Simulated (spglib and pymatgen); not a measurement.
```cif
data_Br2I4In2
_chemical_formula_sum 'In2 I4 Br2'
_space_group_name_H-M_alt 'P1'
_space_group_IT_number 1
_space_group_name_Hall 'P 1'
_cell_length_a 7.13413
_cell_length_b 7.23679
_cell_length_c 8.15456
_cell_angle_alpha 90.502
_cell_angle_beta 115.360
_cell_angle_gamma 119.420
loop_
_atom_site_label
_atom_site_type_symbol
_atom_site_symmetry_multiplicity
_atom_site_Wyckoff_symbol
_atom_site_fract_x
_atom_site_fract_y
_atom_site_fract_z
_atom_site_occupancy
In1 In 1 a 0.58570 0.29320 0.87270 1
In2 In 1 a 0.24900 0.62170 0.87180 1
I1 I 1 a 0.43650 0.03690 0.11880 1
I2 I 1 a 0.09780 0.21920 0.63260 1
I3 I 1 a 0.75560 0.53910 0.63170 1
I4 I 1 a 0.42520 0.88030 0.63690 1
Br1 Br 1 a 0.68800 0.65560 0.09230 1
Br2 Br 1 a 0.06130 0.40340 0.09160 1
```

**Question.** List the strongest reflections for Cu Kα radiation (λ = 1.54184 Å).

**Answer.** Simulated powder pattern, Cu Kα, λ = 1.54184 Å (kinematic, ideal powder, no thermal factors, no anomalous dispersion; the 30 strongest lines at most, above 1 %, up to 2θ = 90°):

```json
[
 {"2θ (°)": "12.51", "d (Å)": "7.077", "I/Imax (%)": "100", "hkl": "(001)"},
 {"2θ (°)": "14.63", "d (Å)": "6.054", "I/Imax (%)": "11", "hkl": "(010)"},
 {"2θ (°)": "14.85", "d (Å)": "5.965", "I/Imax (%)": "26", "hkl": "(1 -1 0)"},
 {"2θ (°)": "14.91", "d (Å)": "5.943", "I/Imax (%)": "17", "hkl": "(-1 0 1)"},
 {"2θ (°)": "16.41", "d (Å)": "5.403", "I/Imax (%)": "9.9", "hkl": "(0 -1 1)"},
 {"2θ (°)": "16.44", "d (Å)": "5.393", "I/Imax (%)": "20", "hkl": "(100)"},
 {"2θ (°)": "25.17", "d (Å)": "3.539", "I/Imax (%)": "37", "hkl": "(002)"},
 {"2θ (°)": "27.52", "d (Å)": "3.241", "I/Imax (%)": "22", "hkl": "(110)"},
 {"2θ (°)": "27.69", "d (Å)": "3.222", "I/Imax (%)": "96", "hkl": "(-1 2 1)"},
 {"2θ (°)": "27.70", "d (Å)": "3.221", "I/Imax (%)": "21", "hkl": "(1 -2 1)"},
 {"2θ (°)": "27.79", "d (Å)": "3.210", "I/Imax (%)": "98", "hkl": "(1 1 -2)"},
 {"2θ (°)": "27.89", "d (Å)": "3.199", "I/Imax (%)": "93", "hkl": "(2 -1 0)"},
 {"2θ (°)": "28.14", "d (Å)": "3.171", "I/Imax (%)": "21", "hkl": "(-2 1 2)"},
 {"2θ (°)": "35.24", "d (Å)": "2.547", "I/Imax (%)": "17", "hkl": "(111)"},
 {"2θ (°)": "35.48", "d (Å)": "2.530", "I/Imax (%)": "38", "hkl": "(-1 2 2)"},
 {"2θ (°)": "35.49", "d (Å)": "2.529", "I/Imax (%)": "18", "hkl": "(1 -2 2)"},
 {"2θ (°)": "35.54", "d (Å)": "2.526", "I/Imax (%)": "37", "hkl": "(2 -1 1)"},
 {"2θ (°)": "35.67", "d (Å)": "2.517", "I/Imax (%)": "35", "hkl": "(1 1 -3)"},
 {"2θ (°)": "35.95", "d (Å)": "2.498", "I/Imax (%)": "18", "hkl": "(-2 1 3)"},
 {"2θ (°)": "43.05", "d (Å)": "2.101", "I/Imax (%)": "35", "hkl": "(0 -3 1)"},
 {"2θ (°)": "43.70", "d (Å)": "2.071", "I/Imax (%)": "35", "hkl": "(-3 0 2)"},
 {"2θ (°)": "43.78", "d (Å)": "2.068", "I/Imax (%)": "35", "hkl": "(-3 3 1)"},
 {"2θ (°)": "45.64", "d (Å)": "1.988", "I/Imax (%)": "30", "hkl": "(112)"},
 {"2θ (°)": "45.93", "d (Å)": "1.976", "I/Imax (%)": "29", "hkl": "(1 -2 3)"},
 {"2θ (°)": "46.38", "d (Å)": "1.958", "I/Imax (%)": "30", "hkl": "(-2 1 4)"},
 {"2θ (°)": "51.66", "d (Å)": "1.769", "I/Imax (%)": "20", "hkl": "(004)"},
 {"2θ (°)": "51.95", "d (Å)": "1.760", "I/Imax (%)": "15", "hkl": "(2 2 -1)"},
 {"2θ (°)": "52.20", "d (Å)": "1.752", "I/Imax (%)": "15", "hkl": "(2 -4 1)"},
 {"2θ (°)": "53.10", "d (Å)": "1.725", "I/Imax (%)": "15", "hkl": "(-4 2 3)"},
 {"2θ (°)": "64.95", "d (Å)": "1.436", "I/Imax (%)": "9.9", "hkl": "(-2 4 3)"}
]
```

The structure is the DFT-relaxed one (GGA, GGA+U or r2SCAN) of Materials Project entry mp-1223696. Worked out with spglib and pymatgen to 0.01 Å.
